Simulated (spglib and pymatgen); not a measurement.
## CeGa3Pd in Cmcm

Space group Cmcm (No. 63); a = 6.3842 Å, b = 10.3188 Å, c = 5.8510 Å, α = 90.00°, β = 90.00°, γ = 90.00°

```csv
atom,site,symmetry,x,y,z
Ce,4c,m2m,0.0000,0.2315,0.2500
Ga,4c,m2m,0.0000,0.6637,0.2500
Ga,8e,2..,0.2857,0.0000,0.0000
Pd,4c,m2m,0.0000,0.0953,0.7500
```

All Pd atoms are moved by 0.15 Å along [100], the rest is kept.

Question: Give the symmetry of the changed crystal and its independent sites.

Answer: Orthorhombic, point group mm2 (order 4, from 8), Pearson symbol oS20. Sites in one of the equivalent settings:

Space group Ama2 (No. 40); a = 5.851 Å, b = 10.319 Å, c = 6.384 Å, α = 90.00°, β = 90.00°, γ = 90.00°

| atom | site | symmetry | x | y | z |
|---|---|---|---|---|---|
| Ce | 4b | m.. | 0.2500 | 0.2315 | 0.0000 |
| Ga | 4b | m.. | 0.2500 | 0.1637 | 0.5000 |
| Ga | 4a | ..2 | 0.0000 | 0.0000 | 0.2857 |
| Ga | 4a | ..2 | 0.0000 | 0.0000 | 0.7143 |
| Pd | 4b | m.. | 0.2500 | 0.4047 | 0.4765 |

The structure is the DFT-relaxed one (GGA, GGA+U or r2SCAN) of Materials Project entry mp-1078348. Analysis: spglib and pymatgen, 0.01 Å.
